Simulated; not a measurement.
# Squeezing and shearing random alloy of the zinc-blende GaAs-GaSb line, x = 0.375 (64 atoms), part 2 of 3

How stiff is random alloy of the zinc-blende GaAs-GaSb line, x = 0.375 (64 atoms)?

Kohn-Sham DFT, PBE, PAW (set soft_2), plane waves.

The cell: 32 Ga, 20 As and 12 Sb. Only the Γ point is sampled. No spin–orbit coupling is included.

So far. Step 2 (Single point at the start): The r.m.s. force at the start is 0.51 eV/Å. Step 3 (Cell and atoms relaxed): The relaxation converged after 7 steps, with a largest force component of 0.016 eV/Å.

## (4) Single point at the relaxed geometry

The electronic structure is read at the final geometry, in a run of its own.

input.yaml

```yaml
crystal:
  lattice:
    - [11.92863, -0.05995, 0.05521]
    - [-0.05995, 11.92484, 0.05312]
    - [0.05521, 0.05312, 11.94214]
  atoms:
    - { symbol: Ga, position: [0.00511, 0.99313, 0.0058] }
    - { symbol: As, position: [0.12129, 0.12436, 0.12391] }
    - { symbol: Ga, position: [0.99871, 0.25226, 0.23539] }
    - { symbol: Sb, position: [0.12375, 0.37509, 0.37603] }
    - { symbol: Ga, position: [0.23587, 0.00259, 0.25182] }
    - { symbol: Sb, position: [0.37377, 0.12416, 0.3762] }
    [... 52 atom lines left out ...]
    - { symbol: Ga, position: [0.49995, 0.75038, 0.7355] }
    - { symbol: Sb, position: [0.62776, 0.87081, 0.87593] }
    - { symbol: Ga, position: [0.74472, 0.5092, 0.75745] }
    - { symbol: As, position: [0.87412, 0.62407, 0.87634] }
    - { symbol: Ga, position: [0.75139, 0.7494, 0.49994] }
    - { symbol: As, position: [0.87829, 0.86829, 0.62388] }
kpoints:
  mp_grid: { grid: [1, 1, 1] }
hamiltonian:
  xc: pbe
scf:
  occupations: { method: gaussian, width: 0.05 }
output:
  forces: true
  stress: true
  populations: true
  dos:
    method: { smearing: { sigma: 0.1 } }
    de: 0.1
    projected: { site_lists: { As: [As], Ga: [Ga], Sb: [Sb] } }
  eigenvalues: true
  write_density: true
  write_potential: true
  volumetric_format: npy
```

Launch:

```
> dft run input.yaml --threads 4 --pin off --max-ram 8192MiB --backend cpu --events-out ev --progress --plain --runs-dir out
```

Numbers of over 12 decimals in the logs are rounded to 6 here.

Output:

```text
[...]
Crystal: 64 atoms, lattice volume = 1698.620 Å³
Basis set: ecut = 420 eV, 33151 PW (Γ), exchange–correlation on 160×160×160 points (8 copies of the dense FFT grid, shifted against one another)
Bands: 538, of which v1, the nominal top of the filled ones, is band 448 counted from 1 (447 counted from 0)
Symmetry: 1 space group operations
[...]
k-points: 1
[...]
SCF iter   1: F=—  HF=-296004.042819 eV  |F-HF|=—  |Δ(HF+E_count)|=         —  Δρ=1.87e-3  dr2=1.03e-1  ethr=1.77e-3  ⟨swp⟩=6.0  Hψ=1941  notcnv=0
[...]
SCF iter  10: F=-296003.976478 eV  HF=-296003.976478 eV  |F-HF|=1.07e-8  |Δ(HF+E_count)|=   4.19e-8  Δρ=7.04e-7  dr2=1.01e-8  ethr=1.12e-11  ⟨swp⟩=14.0  Hψ=4255  notcnv=0
SCF 1 converged in 10 iterations: F = -296003.976478 eV  dr2 = 1.01e-8
[...]
SCF converged after 10 iterations
Free energy (F): -296003.976478 eV
[...]
Internal energy: -296003.975747 eV  (E = F + TS)
E sigma→0 (E₀):  -296003.976112 eV
Entropy (-TS):   -0.000731 eV (-0.011 meV/atom)
Fermi energy:    7.244096 eV
[...]
--- Forces (eV/Å), atoms counted from 1 ---
  atom   1  Ga    -0.00101489    -0.00379649    -0.00421197
  atom   2  As    -0.00278561     0.00344143     0.00600098
  atom   3  Ga     0.00026311    -0.00364766    -0.01361924
  atom   4  Sb     0.00065108     0.00430445     0.01137493
  atom   5  Ga     0.00305732    -0.00610262    -0.00923557
  atom   6  Sb    -0.00033255     0.00601753     0.00432610
  atom   7  Ga     0.00169738    -0.00272414    -0.00408869
  atom   8  As    -0.00152564     0.00155957     0.00572917
  atom   9  Ga     0.00291065    -0.00735271    -0.00143700
  atom  10  As     0.00073482     0.00232848     0.00870675
  atom  11  Ga    -0.00078977    -0.00144620    -0.01575523
  atom  12  As    -0.00396018     0.00345982     0.01129414
  atom  13  Ga    -0.00231430    -0.00398300    -0.00562435
  atom  14  Sb     0.00552881     0.00452241     0.00424045
[...]
atom  63  Ga     0.00040209    -0.00419327    -0.00260917
  atom  64  As    -0.00114849    -0.00000468     0.00401530
  max |Σ_I F_I| component: 2.48e-5 eV/Å
--- Stress (GPa, compression-positive) ---
       -0.018997      -0.005617      -0.008089
       -0.005617      -0.003757       0.003416
       -0.008089       0.003416       0.022773
  P = ⅓ Tr σ = 0.0000 GPa (0.000 kbar)
--- Band table (eV) ---
[...]
--- Löwdin populations: 64 sites ---
  site symbol       q [e]
     0     Ga     13.0169
     1     As     15.0229
     2     Ga     13.0980
[...]
63     As     15.0267
  spilling = 0.001379 (of n_electrons = 896.000000)
```

The job ended after 44 s (4 threads of Arm Neoverse V1, shared host; peak memory 2.6 GiB).

The run gave:

```yaml
free_energy: -296003.9765 eV
free_energy_per_atom: -4625.0621 eV/atom
scf_cycles: 10
pressure: 6.46e-6 GPa
r_m_s_force_component: 0.00572 eV/Å
longest_force: 0.01664 eV/Å
fermi_energy: 7.244 eV
spacing_of_highest_filled_and_lowest_empty_level: 0.2108 eV
spilling_of_the_projection: 0.001379
```

Löwdin charges by element (they lack the spilled electrons, 0.019 e an atom on average):

```tsv
element	coordination	atoms	mean charge (e)	spread	least	most
As	all	20	-0.0255	0.0024	-0.0303	-0.0219
Ga	all	32	-0.0582	0.0761	-0.194	0.0736
Sb	all	12	0.300	0.0025	0.295	0.303
```

Charge against the make-up of the first shell:

```tsv
Sb neighbours of Ga	atoms	mean charge (e)
0	3	0.073
1	15	-0.014
2	9	-0.1
3	5	-0.192
```

States in the cell by windows of 1 eV, zero at the Fermi level; the larger projections on atomic orbitals stand beside the total:

```tsv
from (eV)	to (eV)	total	Ga p	As p	Sb p	Ga s	Sb s
-10	-9	18.9	4.2	0.4	0.2	2.3	9.6
-9	-8	4.9	1.2	0.0	0.0	0.1	3.1
-8	-7	0.0	0.0	0.0	0.0	0.0	0.0
-7	-6	26.0	1.5	7.0	3.5	13.5	0.2
-6	-5	24.0	2.1	6.1	3.0	9.8	1.3
-5	-4	9.3	0.4	2.5	1.0	3.5	0.6
-4	-3	38.1	13.4	15.9	5.9	1.7	0.5
-3	-2	24.6	9.5	8.3	6.3	0.3	0.1
-2	-1	51.4	15.3	24.1	11.5	0.0	0.0
-1	0	18.3	4.4	4.7	7.1	1.2	0.2
0	1	10.3	2.4	1.6	1.3	2.8	0.7
1	2	28.8	9.8	4.9	3.3	6.3	0.7
2	3	31.1	10.7	5.1	3.2	5.5	1.9
3	4	18.7	6.0	5.0	2.4	3.8	0.1
4	5	69.7	35.6	10.5	6.3	2.2	1.3
```

Between -26 and -10 eV lie 360 more states.

The stored curve holds about 576 of the 896 electrons; the rest, give or take the few that broadening carries across the Fermi level, lie in deeper levels below its range.

The levels nearest the highest filled one (over half full), pooled over k-points and spins:

```tsv
level less the highest filled one (eV)	occupation
-0.746	2
-0.744	2
-0.646	2
-0.268	2
-0.0167	2.00
0	2.00
0.211	0.003
0.353	0
0.521	0
0.533	0
0.869	0
1.31	0
```

Valence density in the ac plane at fractional y = 0.120, with atoms of As and Sb within 0.2 Å of it. It is the smooth field of the valence electrons, not physical close to the nuclei.

Values in e/Å³, 13 rows by 16 columns, each cell a mean:
```
 0  0  0  0  0  1  1  0  0  0  0  0  0  1  1  0
 0  0  0  0  0  6  8  1  0  0  0  0  0  5 10  1
 0  0  0  0  0  1  1  0  0  0  0  0  0  1  1  0
 0  0  0  0  0  0  0  0  0  0  0  0  0  0  0  0
 0  6 12  1  0  0  0  0  0  6  8  1  0  0  0  0
 0  2  3  0  0  0  0  0  0  2  3  0  0  0  0  0
 0  0  0  0  0  0  0  0  0  0  0  0  0  0  0  0
 0  0  0  0  0  4  5  0  0  0  0  0  0  3  5  0
 0  0  0  0  0  4  5  0  0  0  0  0  0  4  6  0
 0  0  0  0  0  0  0  0  0  0  0  0  0  0  0  0
 0  2  2  0  0  0  0  0  0  2  3  0  0  0  0  0
 0  7 10  0  0  0  0  0  0  5 10  1  0  0  0  0
 0  0  0  0  0  0  0  0  0  0  0  0  0  0  0  0
```
Columns run along a (11.9 Å), rows up along c (11.9 Å). Atoms in or near the plane, at fractional coordinates: As at (0.12, 0.12), Sb at (0.37, 0.38), As at (0.13, 0.63), Sb at (0.37, 0.88), As at (0.63, 0.13), Sb at (0.87, 0.37), Sb at (0.62, 0.62), Sb at (0.88, 0.88).

Electrostatic potential energy in the ac plane at fractional y = 0.120, with atoms of As and Sb within 0.2 Å of it. With pseudopotentials it is smooth inside the atoms' cores, unlike the true potential.

Ten even steps from '0' (-19 eV) to '9' (11 eV), each cell a mean:
```
9999999999865678889999999998655689
9999999998410025899999999985100148
9999999996100002799999999972000016
9999999997200003799999999984000027
9999999998742247999999999997532478
9999999999988889999999999999888899
9987678999999999998766689999999999
9854544799999999997300137999999999
9638994599999999984000005899999999
9746873699999999985100015899999999
9875447899999999998521258999999999
9999899999999999999887889999999999
9999999999875678999999999998766789
9999999998510015899999999985200258
9999999997200002799999999972000027
9999999997300003799999999973000027
9999999998742247899999999986321368
9999999999988889999999999999877899
9987778999999999999876789999999999
9854435899999999998535447999999999
9649983699999999996389946999999999
9637963799999999997458636999999999
9864447899999999998754578999999999
9998889999999999988998999999999999
```
Columns run along a (11.9 Å; values clipped at the 3rd and 97th percentile), rows up along c (11.9 Å). Atoms in or near the plane, at fractional coordinates: As at (0.12, 0.12), Sb at (0.37, 0.38), As at (0.13, 0.63), Sb at (0.37, 0.88), As at (0.63, 0.13), Sb at (0.87, 0.37), Sb at (0.62, 0.62), Sb at (0.88, 0.88).

The highest filled and lowest empty levels differ by 0.211 eV at Γ alone; the mesh holds the band edges only if they fold onto it, so the gap at this level can be narrower or closed. Mean Löwdin charges: As -0.03, Ga -0.06, Sb +0.30 e. Charges this small depend on the projection, at times even in sign. The charge on Ga changes by -0.088 e for each Sb neighbour that takes the place of another kind, on average.

## (5) Volume -3 %

The relaxed cell is scaled evenly and the atoms are relaxed again; the stress at the end gives one point of P(V).

input.yaml, the sections that differ from step 4:

```yaml
crystal:
  lattice:
    - [11.80813, -0.05934, 0.05465]
    - [-0.05934, 11.80438, 0.05258]
    - [0.05465, 0.05258, 11.8215]
  atoms:
    [... the 64 atom lines of step 4 ...]
output:
  forces: true
  eigenvalues: true
  stress: true
relax:
  f_tol: 0.05
  max_steps: 70
# kpoints, hamiltonian, scf: as in step 4
```

Output:

```text
Warning: output.stress: scf.convergence.dr2_threshold = 1e-7 eV (the SCF's general default) is looser than the 6.4e-9 eV advised for a printed stress (1e-10 eV for each atom of the cell: 64). What an SCF threshold leaves in a stress goes as its square root, and in the free energy as the threshold itself, and one threshold admits the most on a small cell: [...]
[...]
Crystal: 64 atoms, lattice volume = 1647.661 Å³
Basis set: ecut = 420 eV, 32205 PW (Γ), exchange–correlation on 160×160×160 points (8 copies of the dense FFT grid, shifted against one another)
Bands: 538, of which v1, the nominal top of the filled ones, is band 448 counted from 1 (447 counted from 0)
Symmetry: 1 space group operations
[...]
k-points: 1
[...]
SCF iter   1: F=—  HF=-296003.789109 eV  |F-HF|=—  |Δ(HF+E_count)|=         —  Δρ=2.00e-3  dr2=1.19e-1  ethr=1.77e-3  ⟨swp⟩=6.0  Hψ=1947  notcnv=0
[...]
SCF iter   5: F=—  HF=-296003.714761 eV  |F-HF|=—  |Δ(HF+E_count)|=   1.37e-4  Δρ=5.62e-5  dr2=8.76e-5  ethr=6.12e-8  ⟨swp⟩=2.0  Hψ=901  notcnv=0  defer=42
SCF iter   6: F=-296003.714817 eV  HF=-296003.714809 eV  |F-HF|=8.59e-6  |Δ(HF+E_count)|=   4.72e-5  Δρ=3.41e-5  dr2=2.38e-5  ethr=6.98e-9  ⟨swp⟩=10.0  Hψ=2890  notcnv=0
SCF 1 converged in 6 iterations: F = -296003.714817 eV  dr2 = 2.38e-5
[...]
relax step   1: F+E_penalty+E_count = -296003.71481715 eV  Δ(F+E_penalty+E_count) = +0.000e0 eV  max|allowed force component| = 4.106e-2 eV/Å  Δτ_max = 0.0000 Å  (6 SCF iters, dr2 threshold 6.25e-5 eV, accepted)
[...]
SCF iter   1: F=—  HF=-296003.714800 eV  |F-HF|=—  |Δ(HF+E_count)|=         —  Δρ=3.41e-5  dr2=2.38e-5  ethr=2.66e-9  ⟨swp⟩=1.0  Hψ=1246  notcnv=0
[...]
SCF iter   4: F=—  HF=-296003.714831 eV  |F-HF|=—  |Δ(HF+E_count)|=   7.43e-6  Δρ=2.14e-6  dr2=1.14e-7  ethr=5.18e-10  ⟨swp⟩=2.0  Hψ=581  notcnv=0
SCF iter   5: F=-296003.714831 eV  HF=-296003.714831 eV  |F-HF|=1.28e-9  |Δ(HF+E_count)|=   9.77e-8  Δρ=7.82e-7  dr2=1.22e-8  ethr=1.12e-11  ⟨swp⟩=6.0  Hψ=2041  notcnv=0
SCF 2 converged in 5 iterations: F = -296003.714831 eV  dr2 = 1.22e-8
relax step   2: F+E_penalty+E_count = -296003.71483105 eV  Δ(F+E_penalty+E_count) = -1.390e-5 eV  max|allowed force component| = 4.097e-2 eV/Å  Δτ_max = 0.0000 Å  (5 SCF iters, accepted)
SCF converged after 5 iterations
Free energy (F): -296003.714831 eV
[...]
Internal energy: -296003.714285 eV  (E = F + TS)
E sigma→0 (E₀):  -296003.714558 eV
Entropy (-TS):   -0.000546 eV (-0.009 meV/atom)
Fermi energy:    7.629762 eV
[...]
Σ components = -296003.714831   (vs F -296003.714831, Δ=0.00e0)
--- Forces (eV/Å), atoms counted from 1 ---
  atom   1  Ga     0.02348150    -0.03270063     0.01817068
  atom   2  As     0.00703846     0.00342402    -0.00687574
  atom   3  Ga     0.00882976     0.01277501    -0.03315381
  atom   4  Sb    -0.00554068    -0.01174233     0.01696498
[...]
atom  64  As     0.00536455    -0.02438897    -0.01024778
  max |Σ_I F_I| component: 8.96e-6 eV/Å
--- Stress (GPa, compression-positive) ---
        1.673022      -0.060207       0.044036
       -0.060207       1.688616       0.055153
        0.044036       0.055153       1.719577
  P = ⅓ Tr σ = 1.6937 GPa (16.937 kbar)
--- Band table (eV) ---
[...]
--- Relaxed structure (2 steps of the walk, 2 accepted, 0 SCFs on fresh bases) ---
  F+E_penalty+E_count = -296003.71483105 eV   max|allowed force component| = 4.097e-2 eV/Å
  atoms:
    - { symbol: Ga, position: [0.00511, 0.993130, 0.0058] }
    - { symbol: As, position: [0.121290, 0.124360, 0.123910] }
    - { symbol: Ga, position: [0.998710, 0.252260, 0.235390] }
    - { symbol: Sb, position: [0.123750, 0.375090, 0.376030] }
[...]
- { symbol: As, position: [0.87829, 0.868290, 0.623880] }
```

Elapsed: 52 s, on 4 threads; peak memory 2.6 GiB.

The program notes that the SCF threshold is loose for the stress.

The relaxation converged after 2 steps, 1.4e-5 eV below its start, with a largest force component of 0.041 eV/Å.

Volume -3 %: the energy stands 0.262 eV above that of the reference, at a pressure of 1.69 GPa.

## (6) Volume +3 %

The relaxed cell is scaled to another volume.

Input and log are left out; they have the form of those shown for this kind of step.

It took 57 s on 4 threads of Arm Neoverse V1, shared host; peak memory 2.7 GiB.

The relaxation converged after 2 steps, 1.3e-5 eV below its start, with a largest force component of 0.029 eV/Å.

Volume +3 %: the energy stands 0.235 eV above that of the reference, at a pressure of -1.44 GPa.

## (7) Volume -6 %

The relaxed cell is scaled to another volume.

input.yaml, the sections that differ from step 5:

```yaml
crystal:
  lattice:
    - [11.68512, -0.05873, 0.05408]
    - [-0.05873, 11.68141, 0.05204]
    - [0.05408, 0.05204, 11.69835]
  atoms:
    [... the 64 atom lines of step 4 ...]
# kpoints, hamiltonian, scf, output, relax: as in step 5
```

Output:

```text
[...]
Crystal: 64 atoms, lattice volume = 1596.703 Å³
Basis set: ecut = 420 eV, 31219 PW (Γ), exchange–correlation on 160×160×160 points (8 copies of the dense FFT grid, shifted against one another)
Bands: 538, of which v1, the nominal top of the filled ones, is band 448 counted from 1 (447 counted from 0)
Symmetry: 1 space group operations
[...]
k-points: 1
[...]
SCF iter   1: F=—  HF=-296002.953043 eV  |F-HF|=—  |Δ(HF+E_count)|=         —  Δρ=2.11e-3  dr2=1.29e-1  ethr=1.77e-3  ⟨swp⟩=6.0  Hψ=1951  notcnv=0
[...]
SCF iter   5: F=-296002.875941 eV  HF=-296002.875970 eV  |F-HF|=2.88e-5  |Δ(HF+E_count)|=   5.03e-5  Δρ=3.53e-5  dr2=3.32e-5  ethr=3.81e-8  ⟨swp⟩=2.0  Hψ=802  notcnv=0  defer=85
SCF iter   6: F=-296002.875964 eV  HF=-296002.875970 eV  |F-HF|=5.53e-6  |Δ(HF+E_count)|=   3.25e-7  Δρ=1.80e-5  dr2=8.89e-6  ethr=3.71e-9  ⟨swp⟩=9.0  Hψ=2979  notcnv=0
SCF 1 converged in 6 iterations: F = -296002.875964 eV  dr2 = 8.89e-6
[...]
relax step   1: F+E_penalty+E_count = -296002.87596420 eV  Δ(F+E_penalty+E_count) = +0.000e0 eV  max|allowed force component| = 6.718e-2 eV/Å  Δτ_max = 0.0000 Å  (6 SCF iters, dr2 threshold 6.25e-5 eV, accepted)
[...]
SCF iter   1: F=—  HF=-296002.882647 eV  |F-HF|=—  |Δ(HF+E_count)|=         —  Δρ=8.24e-4  dr2=3.69e-3  ethr=4.03e-7  ⟨swp⟩=2.0  Hψ=1377  notcnv=0  defer=85
[...]
SCF iter   6: F=—  HF=-296002.882072 eV  |F-HF|=—  |Δ(HF+E_count)|=   2.91e-9  Δρ=2.04e-6  dr2=1.19e-7  ethr=1.12e-11  ⟨swp⟩=10.0  Hψ=2340  notcnv=0
SCF iter   7: F=-296002.882072 eV  HF=-296002.882072 eV  |F-HF|=2.04e-9  |Δ(HF+E_count)|=   1.16e-9  Δρ=6.27e-7  dr2=9.72e-9  ethr=1.12e-11  ⟨swp⟩=4.0  Hψ=1547  notcnv=0
SCF 2 converged in 7 iterations: F = -296002.882072 eV  dr2 = 9.72e-9
relax step   2: F+E_penalty+E_count = -296002.88207227 eV  Δ(F+E_penalty+E_count) = -6.108e-3 eV  max|allowed force component| = 4.436e-2 eV/Å  Δτ_max = 0.0161 Å  (7 SCF iters, accepted)
SCF converged after 7 iterations
Free energy (F): -296002.882072 eV
[...]
Internal energy: -296002.864619 eV  (E = F + TS)
E sigma→0 (E₀):  -296002.873345 eV
Entropy (-TS):   -0.017454 eV (-0.273 meV/atom)
Fermi energy:    8.102459 eV
[...]
Σ components = -296002.882072   (vs F -296002.882072, Δ=0.00e0)
--- Forces (eV/Å), atoms counted from 1 ---
  atom   1  Ga    -0.01861468     0.01908592    -0.02156413
  atom   2  As     0.00654860    -0.00143480    -0.00255651
  atom   3  Ga    -0.01445368    -0.01432750     0.00762814
  atom   4  Sb    -0.00623379     0.02124966     0.01191098
[...]
atom  64  As     0.00139490     0.00426531    -0.00287738
  max |Σ_I F_I| component: 1.88e-5 eV/Å
--- Stress (GPa, compression-positive) ---
        3.515405      -0.125829       0.067625
       -0.125829       3.531148       0.088746
        0.067625       0.088746       3.581508
  P = ⅓ Tr σ = 3.5427 GPa (35.427 kbar)
--- Band table (eV) ---
[...]
--- Relaxed structure (2 steps of the walk, 2 accepted, 0 SCFs on fresh bases) ---
  F+E_penalty+E_count = -296002.88207227 eV   max|allowed force component| = 4.436e-2 eV/Å
  atoms:
    - { symbol: Ga, position: [0.00575036, 0.992487, 0.00616769] }
    - { symbol: As, position: [0.121322, 0.124656, 0.123520] }
    - { symbol: Ga, position: [0.998598, 0.252417, 0.234810] }
    - { symbol: Sb, position: [0.123451, 0.374563, 0.376191] }
[...]
- { symbol: As, position: [0.878533, 0.867773, 0.623542] }
```

Run time: 58 s. Hardware: 4 threads; peak memory 2.5 GiB.

The relaxation converged after 2 steps, 0.00611 eV below its start, with a largest force component of 0.044 eV/Å.

Volume -6 %: the energy stands 1.09 eV above that of the reference, at a pressure of 3.54 GPa.

## (8) Volume +6 %

The relaxed cell is scaled to another volume.

Input and log are left out; they have the form of those shown for this kind of step.

Wall time 97 s (4 threads of Arm Neoverse V1, shared host); peak memory 2.8 GiB; 6.3 min of CPU time.

The relaxation converged after 3 steps, 0.00589 eV below its start, with a largest force component of 0.0071 eV/Å.

Volume +6 %: the energy stands 0.884 eV above that of the reference, at a pressure of -2.63 GPa.

## (9) Volume -10 %

The relaxed cell is scaled to another volume.

Input and log are left out; they have the form of those shown for this kind of step.

Elapsed: 81 s, on 4 threads of Arm Neoverse V1, shared host; peak memory 2.4 GiB; 5.2 min of CPU time.

The relaxation converged after 3 steps, 0.0872 eV below its start, with a largest force component of 0.017 eV/Å.

Volume -10 %: the energy stands 2.95 eV above that of the reference, at a pressure of 5.69 GPa.

(Part 2 of 3 ends here.)

[Logs are printed without paths, hosts, clocks, repeated set-up lines and the standing remarks that a program may print on its own settings, such as how far it seeks lower states.]

[Hosts, paths, dates, database ids (printed as entryN), source tags and the programs' standing remarks are cut or masked in the printed files.]
